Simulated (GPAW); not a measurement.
# Settings that the conductance of a C4 chain between two Pt chains needs, part 3 of 3

How do the numerical settings move the conductance of a C4 chain between two Pt chains?

GPAW 26.7.0; GPAW LCAO, PAW setups; Landauer transmission from Green's functions with principal layers (ASE), zero bias.

So far, transmission at the Fermi level (one spin): step 2 (the reference run) 2.00; step 9 (smearing 0.03 eV) 2.00; step 10 (smearing 0.2 eV) 2.00; step 11 (smearing 0.4 eV) 2.00; step 13 (density threshold: conv = 0.1) 1.81. Also open channels of the lead at the Fermi level (one spin): step 13 4.

### 14. Density threshold: conv = 0.01

Input file run.py:

```python
import json
import numpy as np
from ase import Atoms
from ase.transport.calculators import TransportCalculator
from gpaw import GPAW, FermiDirac
from gpaw.lcao.tools import get_lcao_hamiltonian
from scipy.linalg import eigh

# The junction with lead layers at both ends, along the third cell vector
device = Atoms(
    ['Pt', 'Pt', 'Pt', 'Pt', 'Pt', 'Pt', 'Pt', 'C', 'C', 'C', 'C', 'Pt', 'Pt', 'Pt', 'Pt', 'Pt', 'Pt', 'Pt'],
    positions=[
        [4.50000, 4.50000, 1.20000],
        [4.50000, 4.50000, 3.60000],
        [4.50000, 4.50000, 6.00000],
        [4.50000, 4.50000, 8.40000],
        [4.50000, 4.50000, 10.80000],
        [4.50000, 4.50000, 13.20000],
        [4.50000, 4.50000, 15.60000],
        [4.50000, 4.50000, 17.41570],
        [4.50000, 4.50000, 18.64570],
        [4.50000, 4.50000, 19.98570],
        [4.50000, 4.50000, 21.21570],
        [4.50000, 4.50000, 23.03140],
        [4.50000, 4.50000, 25.43140],
        [4.50000, 4.50000, 27.83140],
        [4.50000, 4.50000, 30.23140],
        [4.50000, 4.50000, 32.63140],
        [4.50000, 4.50000, 35.03140],
        [4.50000, 4.50000, 37.43140]],
    cell=[[9.0, 0.0, 0.0], [0.0, 9.0, 0.0], [0.0, 0.0, 38.6314]],
    pbc=True)

# One principal layer of the lead: the first 5 atoms of the device
lead = Atoms(
    ['Pt', 'Pt', 'Pt', 'Pt', 'Pt'],
    positions=[
        [4.50000, 4.50000, 1.20000],
        [4.50000, 4.50000, 3.60000],
        [4.50000, 4.50000, 6.00000],
        [4.50000, 4.50000, 8.40000],
        [4.50000, 4.50000, 10.80000]],
    cell=[[9.0, 0.0, 0.0], [0.0, 9.0, 0.0], [0.0, 0.0, 12.0]],
    pbc=True)

settings = dict(mode='lcao', basis='dzp', xc='PBE', h=0.2,
                occupations=FermiDirac(0.1), maxiter=250,
                mixer=dict(beta=0.1, nmaxold=8, weight=100.0),
                convergence=dict(density=0.01))
energies = np.arange(-2, 2 + 1e-9, 0.05)
eta = 0.0001
n1, n2 = 1, 1
# k and -k transmit alike, so half of the mesh across the current serves
mesh = [(i, j) for i in range(n1) for j in range(n2) if (i, j) <= (-i % n1, -j % n2)]
weights = np.array([1 if (i, j) == (-i % n1, -j % n2) else 2 for i, j in mesh]) / (n1 * n2)

# [... helper functions left out ...]
fermi_lead = ground_state(lead, (1, 1, 10), 'lead.txt')
fermi_device = ground_state(device, (1, 1, 2), 'device.txt')
# [... loop over the mesh left out, but for ...]
        # Shift the lead onto the potential of the device's first layer
        shift = ((H[:, 0, 0] - H0[:, 0, 0]) / S0[0, 0]).real.mean()
# [...]
kT = 8.617333e-5 * 77
bias = [0.1, 0.2, 0.5, 1.0, 1.5, 2.0]
# [... integrals and printing left out ...]
```

Run with:

```sh
$ OMP_NUM_THREADS=1 OPENBLAS_NUM_THREADS=2 python run.py
```

Elapsed: 3.2 min, on 2 threads of Intel Xeon Platinum 8488C (Sapphire Rapids), shared host; peak memory 1.4 GiB.

This step gave:

* conductance: 2.002 G₀
* largest misfit of the first principal layer: 0.1896 eV
* shift that aligns the lead: 0.03215 eV
* transmission at the Fermi level (one spin): 2.002

One spin. The transmission, zone mean by energy, zero at the Fermi level:

| energy (eV) | transmission, zone mean |
| --- | --- |
| -2.00 | 1.90 |
| -1.90 | 1.87 |
| -1.80 | 1.84 |
| -1.70 | 1.82 |
| -1.55 | 1.81 |
| -1.45 | 1.83 |
| -1.35 | 1.84 |
| -1.25 | 1.86 |
| -1.15 | 1.87 |
| -1.05 | 1.88 |
| -0.90 | 1.87 |
| -0.80 | 1.87 |
| -0.70 | 1.87 |
| -0.60 | 1.88 |
| -0.50 | 1.90 |
| -0.40 | 1.93 |
| -0.25 | 1.97 |
| -0.15 | 1.99 |
| -0.05 | 2.00 |
| 0.00 | 2.00 |
| 0.05 | 2.00 |
| 0.15 | 2.00 |
| 0.25 | 1.99 |
| 0.40 | 1.96 |
| 0.50 | 1.84 |
| 0.60 | 1.42 |
| 0.70 | 0.511 |
| 0.80 | 0.00106 |
| 0.90 | 9.5e-4 |
| 1.05 | 8.4e-4 |
| 1.15 | 7.9e-4 |
| 1.25 | 7.5e-4 |
| 1.35 | 7.2e-4 |
| 1.45 | 6.9e-4 |
| 1.55 | 6.7e-4 |
| 1.70 | 6.4e-4 |
| 1.80 | 6.3e-4 |
| 1.90 | 6.2e-4 |
| 2.00 | 6.1e-4 |

Crossings of the lead's bands, unfolded to its shortest repeat. Open channels, zone mean against energy, zero at the Fermi level:

```
energy (eV)  open channels, zone mean
      -2.00                         3
      -1.90                         3
      -1.80                         3
      -1.70                         3
      -1.55                         3
      -1.45                         4
      -1.35                         4
      -1.25                         4
      -1.15                         6
      -1.05                         6
      -0.90                         6
      -0.80                         6
      -0.70                         6
      -0.60                         6
      -0.50                         6
      -0.40                         6
      -0.25                         6
      -0.15                         4
      -0.05                         4
       0.00                         4
       0.05                         4
       0.15                         4
       0.25                         4
       0.40                         3
       0.50                         3
       0.60                         3
       0.70                         3
       0.80                         1
       0.90                         1
       1.05                         1
       1.15                         1
       1.25                         1
       1.35                         1
       1.45                         1
       1.55                         1
       1.70                         1
       1.80                         1
       1.90                         1
       2.00                         1
```

Not self-consistent under bias; the bias window is split evenly. The current through one cell, from the zero-bias transmission by bias:

```csv
bias (V),"current through one cell, from the zero-bias transmission (μA)"
0.100,15.5
0.200,31.0
0.500,77.3
1.000,153
1.500,210
2.000,247
```

The conductance equals that of the base run to 0.2 %.

### 15. Varying the density threshold: conv = 0.001

run.py: that of step 14 with these lines changed.

```diff
@@ -48,3 +48,3 @@
                 mixer=dict(beta=0.1, nmaxold=8, weight=100.0),
-                convergence=dict(density=0.01))
+                convergence=dict(density=0.001))
 energies = np.arange(-2, 2 + 1e-9, 0.05)
```

It took 2.8 min on 2 threads; peak memory 1.4 GiB.

The conductance equals that of the base run to 0.2 %.

### 16. Density threshold: conv = 1e-06

run.py: that of step 15 with these lines changed.

```diff
@@ -48,3 +48,3 @@
                 mixer=dict(beta=0.1, nmaxold=8, weight=100.0),
-                convergence=dict(density=0.001))
+                convergence=dict(density=1e-06))
 energies = np.arange(-2, 2 + 1e-9, 0.05)
```

Elapsed: 3.8 min, on 2 threads; peak memory 1.4 GiB.

One spin. The transmission, zone mean by energy, zero at the Fermi level:

| energy (eV) | transmission, zone mean |
| --- | --- |
| -2.00 | 1.90 |
| -1.90 | 1.88 |
| -1.80 | 1.86 |
| -1.70 | 1.86 |
| -1.55 | 1.85 |
| -1.45 | 1.85 |
| -1.35 | 1.86 |
| -1.25 | 1.86 |
| -1.15 | 1.86 |
| -1.05 | 1.86 |
| -0.90 | 1.87 |
| -0.80 | 1.87 |
| -0.70 | 1.88 |
| -0.60 | 1.89 |
| -0.50 | 1.91 |
| -0.40 | 1.93 |
| -0.25 | 1.97 |
| -0.15 | 1.99 |
| -0.05 | 2.00 |
| 0.00 | 2.00 |
| 0.05 | 2.00 |
| 0.15 | 2.00 |
| 0.25 | 1.99 |
| 0.40 | 1.96 |
| 0.50 | 1.89 |
| 0.60 | 1.62 |
| 0.70 | 0.694 |
| 0.80 | 0.00105 |
| 0.90 | 9.4e-4 |
| 1.05 | 8.3e-4 |
| 1.15 | 7.8e-4 |
| 1.25 | 7.4e-4 |
| 1.35 | 7.1e-4 |
| 1.45 | 6.8e-4 |
| 1.55 | 6.6e-4 |
| 1.70 | 6.4e-4 |
| 1.80 | 6.3e-4 |
| 1.90 | 6.1e-4 |
| 2.00 | 6.1e-4 |

The conductance equals that of the base run to 0.2 %.

### 17. Convergence in the density threshold

This step: convergence of the conductance (GPAW 26.7.0).

The conductance by log10 of the density threshold:

| log10 of the density threshold | conductance (G₀) |
| --- | --- |
| -6.00 | 2.00 |
| -4.00 | 2.00 |
| -3.00 | 2.00 |
| -2.00 | 2.00 |
| -1.00 | 1.81 |

### 18. Broadening: eta = 1e-06

The broadening keeps the Green's functions finite; too large a value absorbs electrons where channels are open and leaks them where none are.

This step: GPAW LCAO, PAW setups; Landauer transmission from Green's functions with principal layers (ASE), zero bias (GPAW 26.7.0).

run.py: that of step 16 with these lines changed.

```diff
@@ -48,5 +48,5 @@
                 mixer=dict(beta=0.1, nmaxold=8, weight=100.0),
-                convergence=dict(density=1e-06))
+                convergence=dict(density=0.0001))
 energies = np.arange(-2, 2 + 1e-9, 0.05)
-eta = 0.0001
+eta = 1e-06
 n1, n2 = 1, 1
```

The job ended after 2.7 min (2 threads; peak memory 1.4 GiB).

Numbers from this step:

| Property | Result |
| --- | --- |
| conductance | 2.004 G₀ |
| shift that aligns the lead | 0.01560 eV |
| transmission at the Fermi level (one spin) | 2.005 |

One spin. Transmission, zone mean against energy, zero at the Fermi level:

energy (eV), transmission, zone mean and a bar:
```
   -2.000       1.90 ############################
   -1.800       1.87 ############################
   -1.600       1.86 ############################
   -1.400       1.86 ############################
   -1.200       1.86 ############################
   -1.000       1.87 ############################
   -0.800       1.87 ############################
   -0.600       1.89 ############################
   -0.400       1.94 #############################
   -0.200       1.98 ##############################
    0.000       2.00 ##############################
    0.050       2.00 ##############################
    0.200       2.00 ##############################
    0.400       1.96 #############################
    0.600       1.62 ########################
    0.800       0.00 
    1.000       0.00 
    1.200       0.00 
    1.400       0.00 
    1.600       0.00 
    1.800       0.00 
    2.000       0.00
```

Not self-consistent under bias; the bias window is split evenly. The current through one cell, from the zero-bias transmission by bias:

| bias (V) | current through one cell, from the zero-bias transmission (μA) |
| --- | --- |
| 0.100 | 15.5 |
| 0.200 | 31.0 |
| 0.500 | 77.4 |
| 1.000 | 153 |
| 1.500 | 213 |
| 2.000 | 249 |

The conductance equals that of the base run to 0.2 %.

### 19. Broadening: eta = 0.001

run.py: that of step 18 with these lines changed.

```diff
@@ -50,3 +50,3 @@
 energies = np.arange(-2, 2 + 1e-9, 0.05)
-eta = 1e-06
+eta = 0.001
 n1, n2 = 1, 1
```

Run time: 3.7 min. Hardware: 2 threads; peak memory 1.4 GiB.

Numbers from this step:

| Quantity | Value |
| --- | --- |
| conductance | 1.973 G₀ |
| transmission at the Fermi level (one spin) | 1.973 |

One spin. Table of transmission, zone mean by energy, zero at the Fermi level:

energy (eV), transmission, zone mean and a bar:
```
   -2.000       1.88 #############################
   -1.800       1.84 ############################
   -1.600       1.83 ############################
   -1.400       1.83 ############################
   -1.200       1.84 ############################
   -1.000       1.84 ############################
   -0.800       1.85 ############################
   -0.600       1.87 ############################
   -0.400       1.91 #############################
   -0.200       1.95 ##############################
    0.000       1.97 ##############################
    0.200       1.96 ##############################
    0.400       1.92 #############################
    0.600       1.57 ########################
    0.800       0.00 
    1.000       0.00 
    1.200       0.00 
    1.400       0.00 
    1.600       0.00 
    1.800       0.00 
    2.000       0.00
```

Not self-consistent under bias; the bias window is split evenly. Table of current through one cell, from the zero-bias transmission by bias:

```csv
bias (V),"current through one cell, from the zero-bias transmission (μA)"
0.100,15.3
0.200,30.6
0.500,76.1
1.000,150
1.500,209
2.000,245
```

The conductance, 1.97 G₀, lies 1.4 % below that of the base run.

### 20. Broadening: eta = 0.01

run.py: that of step 19 with these lines changed.

```diff
@@ -50,3 +50,3 @@
 energies = np.arange(-2, 2 + 1e-9, 0.05)
-eta = 0.001
+eta = 0.01
 n1, n2 = 1, 1
```

Elapsed: 2.7 min, on 2 threads; peak memory 1.4 GiB.

The conductance, 1.71 G₀, lies 14 % below that of the base run.

### 21. Broadening: eta = 0.05

run.py: that of step 20 with these lines changed.

```diff
@@ -50,3 +50,3 @@
 energies = np.arange(-2, 2 + 1e-9, 0.05)
-eta = 0.01
+eta = 0.05
 n1, n2 = 1, 1
```

It took 3.2 min on 2 threads; peak memory 1.4 GiB.

The conductance, 0.915 G₀, lies 54 % below that of the base run.

### 22. Convergence in the broadening

This step: convergence of the conductance (GPAW 26.7.0).

Conductance against log10 of the broadening in eV:

```
log10 of the broadening in eV  conductance (G₀)
                        -6.00              2.00
                        -4.00              2.00
                        -3.00              1.97
                        -2.00              1.71
                        -1.30             0.915
```

### 23. Results

```json
{
 "conductance at the base settings": "2.00 G₀",
 "range over the lead periods between scatterer and principal layer (0 to 6)": "2.00 to 2.00 G₀",
 "range over the smearing (0.01 to 0.4 eV)": "2.00 to 2.00 G₀",
 "range over the density threshold (1.0e-6 to 0.1)": "1.81 to 2.00 G₀",
 "range over the broadening (1.0e-6 to 0.05 eV)": "0.915 to 2.00 G₀"
}
```

**Reading.** At the base settings the conductance, averaged at 77 K, is 2.00 G₀. In the lead periods between scatterer and principal layer, no value tried moves the conductance by 3 %. The smearing of the SCF moves the conductance between 2.00 and 2.00 G₀; a narrow width also needs more k-points. In the density threshold, 0.01 already gives the conductance within 3 % of the finest value tried; currents at finite bias may need more. In the broadening, 0.001 eV already gives the conductance within 3 % of the finest value tried; currents at finite bias may need more. Over the ranges tried, the broadening moves it most, counted as a ratio. The geometry was built from estimated bond lengths and not relaxed, so the numbers describe this model structure. The run had no spin polarisation, so a magnetic state, which chains and small molecules with open shells often have, wasn't tested. Spin-orbit coupling is left out, which matters for the heavy atoms here. The carbon chain was built with bonds alternating at 1.23 and 1.34 Å whatever its length, whereas odd chains relax to a symmetric, cumulene-like pattern, so even-odd steps are partly an artefact of the construction. An evenly spaced straight chain is an idealisation: free chains tend to dimerise, zigzag or, where a band edge lies near the Fermi level, turn magnetic. The currents use the zero-bias T(E) throughout, which holds only while the bias is small against the distance to the nearest feature.

[Logs are printed without paths, hosts, clocks, repeated set-up lines and the standing remarks that a program may print on its own settings, such as how far it seeks lower states.]

[Hosts, paths, dates, database ids (printed as entryN), source tags and the programs' standing remarks are cut or masked in the printed files.]
